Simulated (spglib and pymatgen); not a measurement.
# SmCoGe: one structure

An unreduced description of a crystal follows.

```
SmCoGe
1.0
    7.25942     0.00000    -6.93192
   -7.25942     4.39763     6.93192
    0.00000     4.39763     6.93192
Co Ge Sm
4 4 4
Direct
  0.18254   0.10454   0.51111
  0.54095   0.16563   0.95002
  0.18254   0.30722   0.80843
  0.54095   0.96295   0.65270
  0.21897   0.79836   0.81729
  0.21897   0.68626   0.42939
  0.50452   0.47181   0.64384
  0.50452   0.58391   0.03174
  0.91972   0.16525   0.45040
  0.80377   0.10492   0.01073
  0.91972   0.72087   0.39478
  0.80377   0.54930   0.06635
```

Problem. Reduce this cell to its standard setting and name the space group.

Solution. Orthorhombic, point group mmm, Pearson symbol oP12; the primitive cell holds 12 atoms. Sites, in one of the equivalent choices of origin:

Space group Pnma (No. 62); a = 7.2594 Å, b = 4.3976 Å, c = 6.9319 Å, α = 90.00°, β = 90.00°, γ = 90.00°

| atom | site | symmetry | x | y | z |
|---|---|---|---|---|---|
| Sm | 4c | .m. | 0.0278 | 0.2500 | 0.1920 |
| Co | 4c | .m. | 0.1487 | 0.7500 | 0.4292 |
| Ge | 4c | .m. | 0.1940 | 0.2500 | 0.6072 |

The structure is the DFT-relaxed one (GGA, GGA+U or r2SCAN) of Materials Project entry mp-20777. (spglib and pymatgen; tolerance 0.01 Å.)
